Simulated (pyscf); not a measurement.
Structures and frequencies: ωB97X-D3(BJ)/def2-SVP in PySCF.

SMILES: C[CH2][GaH][OH]
```xyz
11

C     -1.7225     0.0328    -2.0031
C     -0.7422     1.1495    -1.6277
Ga     1.1035     0.5632    -1.3296
O      2.2444     1.8687    -0.8747
H     -2.7440     0.4168    -2.1630
H     -1.4191    -0.4816    -2.9299
H     -1.7836    -0.7374    -1.2165
H     -1.0696     1.6718    -0.7116
H     -0.7128     1.9287    -2.4096
H      1.6914    -0.8898    -1.4407
H      3.1539     1.5899    -0.7266
```
Charge 0, spin multiplicity 1.

**Question.** What is the homolytic dissociation enthalpy (298 K, ωB97M-D3(BJ)/def2-TZVP) of the Ga–H bond of `[CH3][CH2][GaH][OH]`, to [H₃C–CH₂–Ga–OH]• + H•?

**Answer.** Ga–H to [H₃C–CH₂–Ga–OH]• + H•: 3.38 eV. The 7 functionals that were run give +3.17 (PBE) to +3.44 eV (ωB97X-D3(BJ)). The radicals are drawn with the spin at the cut bond; how far it spreads was not checked. Other isomers of [H₃C–CH₂–Ga–OH]• were not searched in full and may lie lower. Elements up to Kr have no core potential and no relativistic terms here.
